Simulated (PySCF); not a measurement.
Gas-phase reaction: 2 CuH + I2 ⇌ 2 CuI + H2

Computed with PySCF and rigid-rotor harmonic-oscillator thermochemistry at 1 bar. † marks an energy on the PBE0/def2-TZVP geometry and frequencies; other levels use their own. MP2 and CCSD(T) freeze the core. All species are closed-shell singlets. B3LYP is the form with VWN-RPA correlation. I: scalar-relativistic def2 core potential, no spin-orbit coupling. Cu: all electrons, no relativistic terms. MP2 isn't extrapolated to the basis-set limit; its ΔH°(298 K) is -395.2 kJ in def2-SVP and -333.6 kJ in def2-TZVPP. CCSD(T) isn't extrapolated to the basis-set limit; its ΔH°(298 K) is -369.2 kJ in def2-SVP and -324.6 kJ in def2-TZVPP. The harmonic model lacks anharmonicity and excited electronic states, which grow with temperature; levels with a mode under 35 cm⁻¹ are left out. Warning, large T1 diagnostic: CuH (CCSD(T)/def2-TZVPP†).

| level | ΔE electronic, kJ | ΔH°(298 K), kJ | ΔS°(298 K), J/K | ΔG°(1800 K), kJ |
|---|---|---|---|---|
| B3LYP/def2-TZVP† | -301 | -294 | -10 | -282 |
| BLYP/def2-TZVP† | -265 | -258 | -10 | -246 |
| CCSD(T)/def2-TZVPP† | -332 | -325 | -10 | -313 |
| HF/def2-TZVP† | -423 | -416 | -10 | -404 |
| MP2/def2-SVP† | -402 | -395 | -10 | -383 |
| PBE/def2-SVP | -296 | -290 | -11 | -277 |
| PBE0/def2-QZVP† | -321 | -314 | -10 | -302 |
| PBE0/def2-SVP† | -348 | -341 | -10 | -329 |
| r2SCAN/def2-TZVP† | -311 | -304 | -10 | -292 |
ΔH° is lowest at HF/def2-TZVP† and highest at BLYP/def2-TZVP†. No reference value is set beside these.
